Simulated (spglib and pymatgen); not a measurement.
Space group P6₃/mmc (No. 194); a = b = 4.1116 Å, c = 5.6411 Å, α = β = 90.00°, γ = 120.00°

| atom | site | symmetry | x | y | z |
|---|---|---|---|---|---|
| Sb | 2c | -6m2 | 0.3333 | 0.6667 | 0.2500 |
| Pd | 2a | -3m. | 0.0000 | 0.0000 | 0.0000 |

### Question
Expand the sites to the full conventional cell.

### Answer
4 atoms, in fractional coordinates:

```csv
atom,x,y,z
Sb,0.3333,0.6667,0.2500
Sb,0.6667,0.3333,0.7500
Pd,0.0000,0.0000,0.0000
Pd,0.0000,0.0000,0.5000
```

Coordinates from mp-1769 of the Materials Project (computed, not measured). By spglib and pymatgen, symprec 0.01 Å.
